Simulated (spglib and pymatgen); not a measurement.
# Cs₂Lu₇CCl₁₈: a form to analyse

Cs$_{2}$Lu$_{7}$CCl$_{18}$: trigonal, a = 9.9410 Å, b = 9.9410 Å, c = 27.3808 Å, α = 90.00°, β = 90.00°, γ = 120.00°.

Task: Compute d for (0 -1 2) and (231) and their interplanar angle.

Result: d(0 -1 2) = 7.288 Å, d(231) = 1.970 Å, angle between normals 137.4°; both lie in the zone [-7 4 2].

Task: Compute d for (3 1 -1) and (-1 3 -2) and their interplanar angle.

Result: d(3 1 -1) = 2.379 Å, d(-1 3 -2) = 3.166 Å, angle between normals 64.8°; both lie in the zone [1 7 10].

Task: Compute d for (3 1 -1) and (3 -1 2) and their interplanar angle.

Result: d(3 1 -1) = 2.379 Å, d(3 -1 2) = 3.166 Å, angle between normals 37.6°; both lie in the zone [1 -9 -6].

Coordinates from mp-569387 of the Materials Project (computed, not measured). By spglib and pymatgen, symprec 0.01 Å.
